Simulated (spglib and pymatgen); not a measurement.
Total pair distribution g(r) of the ideal crystal, all pairs weighted alike, broadened by a Gaussian of σ = 0.08 Å:

(r (Å), g(r)): (2.0, 0.00); (2.1, 0.01); (2.2, 0.38); (2.3, 2.35); (2.4, 3.10); (2.5, 0.86); (2.6, 0.05); (2.7, 0.00); (2.8, 0.00); (2.9, 0.00); (3.0, 0.11); (3.1, 0.63); (3.2, 1.58); (3.3, 2.49); (3.4, 1.78); (3.5, 1.94); (3.6, 1.96); (3.7, 1.17); (3.8, 0.43); (3.9, 1.47); (4.0, 3.42); (4.1, 3.20); (4.2, 0.92); (4.3, 0.07); (4.4, 0.00); (4.5, 0.00); (4.6, 0.00); (4.7, 0.00); (4.8, 0.05); (4.9, 0.24); (5.0, 0.54); (5.1, 0.78); (5.2, 0.51); (5.3, 1.15); (5.4, 2.13); (5.5, 1.61); (5.6, 0.96); (5.7, 0.61); (5.8, 0.91); (5.9, 1.48); (6.0, 1.52)

Question: Pick the candidate that matches the pair distribution.
A) BaSbPt, P-6m2 (No. 187), a = b = 4.5680 Å, c = 4.9864 Å, α = β = 90.00°, γ = 120.00°
B) SmPPt, P-6m2 (No. 187), a = b = 4.1468 Å, c = 3.9901 Å, α = β = 90.00°, γ = 120.00°
C) GdPPt, P-6m2 (No. 187), a = b = 4.1232 Å, c = 3.9608 Å, α = β = 90.00°, γ = 120.00°
D) BaPPt, P2₁3 (No. 198), a = b = c = 6.5872 Å, α = β = γ = 90.00°

Answer: D, BaPPt, P2₁3 (No. 198), a = b = c = 6.5872 Å, α = β = γ = 90.00°

Other candidates: SmPPt, DFT-relaxed, Materials Project mp-10738; GdPPt, DFT-relaxed, Materials Project mp-16340; BaSbPt, DFT-relaxed, Materials Project mp-8606.

Structure: Materials Project mp-21236, relaxed with DFT. Worked out with spglib and pymatgen to 0.01 Å.
